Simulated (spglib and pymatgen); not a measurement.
## RbHSeO₄: a form to analyse

Space group P1 (No. 1); a = 4.593 Å, b = 7.500 Å, c = 10.522 Å, α = 69.16°, β = 78.05°, γ = 89.46°

| atom | site | symmetry | x | y | z |
|---|---|---|---|---|---|
| Rb | 1a | 1 | 0.0021 | 0.5088 | 0.0004 |
| Rb | 1a | 1 | 0.5743 | 0.0806 | 0.6700 |
| Rb | 1a | 1 | 0.4256 | 0.7491 | 0.3295 |
| H | 1a | 1 | 0.5440 | 0.1260 | 0.0076 |
| H | 1a | 1 | 0.1420 | 0.4475 | 0.6852 |
| H | 1a | 1 | 0.8576 | 0.1313 | 0.3160 |
| Se | 1a | 1 | 0.0104 | 0.9995 | 0.9971 |
| Se | 1a | 1 | 0.6992 | 0.5921 | 0.6648 |
| Se | 1a | 1 | 0.2984 | 0.2563 | 0.3350 |
| O | 1a | 1 | 0.2935 | 0.1638 | 0.9368 |
| O | 1a | 1 | 0.7121 | 0.1095 | 0.0624 |
| O | 1a | 1 | 0.9349 | 0.9405 | 0.8719 |
| O | 1a | 1 | 0.0529 | 0.8146 | 0.1306 |
| O | 1a | 1 | 0.4671 | 0.4842 | 0.6095 |
| O | 1a | 1 | 0.5327 | 0.0921 | 0.3908 |
| O | 1a | 1 | 0.9063 | 0.7642 | 0.5358 |
| O | 1a | 1 | 0.0898 | 0.3019 | 0.4638 |
| O | 1a | 1 | 0.9243 | 0.4141 | 0.7396 |
| O | 1a | 1 | 0.0755 | 0.1526 | 0.2612 |
| O | 1a | 1 | 0.5299 | 0.6552 | 0.7930 |
| O | 1a | 1 | 0.4653 | 0.4456 | 0.2064 |

Which lines does a powder of this crystal give with Ag Kα radiation (λ = 0.560885 Å)?

Simulated powder pattern, Ag Kα, λ = 0.560885 Å (kinematic, ideal powder, no thermal factors, no anomalous dispersion; the 30 strongest lines at most, above 1 %, up to 2θ = 30°):

```json
[
 {"2θ (°)": "8.56", "d (Å)": "3.759", "I/Imax (%)": "100", "hkl": "(-1 0 1)"},
 {"2θ (°)": "8.58", "d (Å)": "3.750", "I/Imax (%)": "79", "hkl": "(021)"},
 {"2θ (°)": "8.69", "d (Å)": "3.703", "I/Imax (%)": "100", "hkl": "(102)"},
 {"2θ (°)": "9.20", "d (Å)": "3.496", "I/Imax (%)": "12", "hkl": "(020)"},
 {"2θ (°)": "9.22", "d (Å)": "3.489", "I/Imax (%)": "12", "hkl": "(022)"},
 {"2θ (°)": "10.06", "d (Å)": "3.199", "I/Imax (%)": "62", "hkl": "(003)"},
 {"2θ (°)": "10.88", "d (Å)": "2.959", "I/Imax (%)": "11", "hkl": "(0 -2 1)"},
 {"2θ (°)": "10.91", "d (Å)": "2.951", "I/Imax (%)": "11", "hkl": "(023)"},
 {"2θ (°)": "12.07", "d (Å)": "2.667", "I/Imax (%)": "32", "hkl": "(120)"},
 {"2θ (°)": "12.18", "d (Å)": "2.643", "I/Imax (%)": "69", "hkl": "(123)+(-1 2 2)"},
 {"2θ (°)": "12.26", "d (Å)": "2.627", "I/Imax (%)": "36", "hkl": "(1 -2 1)"},
 {"2θ (°)": "13.22", "d (Å)": "2.437", "I/Imax (%)": "21", "hkl": "(0 -2 2)"},
 {"2θ (°)": "13.25", "d (Å)": "2.430", "I/Imax (%)": "22", "hkl": "(024)"},
 {"2θ (°)": "13.78", "d (Å)": "2.337", "I/Imax (%)": "7.8", "hkl": "(1 2 -1)+(104)"},
 {"2θ (°)": "13.95", "d (Å)": "2.309", "I/Imax (%)": "7.4", "hkl": "(124)"},
 {"2θ (°)": "14.03", "d (Å)": "2.296", "I/Imax (%)": "11", "hkl": "(201)"},
 {"2θ (°)": "16.40", "d (Å)": "1.966", "I/Imax (%)": "11", "hkl": "(222)"},
 {"2θ (°)": "16.54", "d (Å)": "1.950", "I/Imax (%)": "12", "hkl": "(2 -2 0)"},
 {"2θ (°)": "16.57", "d (Å)": "1.946", "I/Imax (%)": "15", "hkl": "(-1 0 4)"},
 {"2θ (°)": "16.77", "d (Å)": "1.923", "I/Imax (%)": "14", "hkl": "(105)+(2 1 -1)"},
 {"2θ (°)": "17.16", "d (Å)": "1.880", "I/Imax (%)": "7.6", "hkl": "(-2 0 2)"},
 {"2θ (°)": "17.42", "d (Å)": "1.851", "I/Imax (%)": "10", "hkl": "(204)"},
 {"2θ (°)": "18.64", "d (Å)": "1.732", "I/Imax (%)": "7.7", "hkl": "(1 2 -3)"},
 {"2θ (°)": "18.73", "d (Å)": "1.723", "I/Imax (%)": "17", "hkl": "(-1 2 5)+(-1 4 2)"},
 {"2θ (°)": "18.86", "d (Å)": "1.712", "I/Imax (%)": "8.5", "hkl": "(126)"},
 {"2θ (°)": "18.88", "d (Å)": "1.710", "I/Imax (%)": "8.6", "hkl": "(1 -2 4)"},
 {"2θ (°)": "20.20", "d (Å)": "1.600", "I/Imax (%)": "9.0", "hkl": "(006)"},
 {"2θ (°)": "21.95", "d (Å)": "1.473", "I/Imax (%)": "7.5", "hkl": "(0 -2 5)"},
 {"2θ (°)": "22.00", "d (Å)": "1.470", "I/Imax (%)": "7.7", "hkl": "(027)"},
 {"2θ (°)": "26.41", "d (Å)": "1.228", "I/Imax (%)": "7.3", "hkl": "(108)+(148)"}
]
```

Structure: Materials Project mp-695829, relaxed with DFT. Analysis: spglib and pymatgen, 0.01 Å.
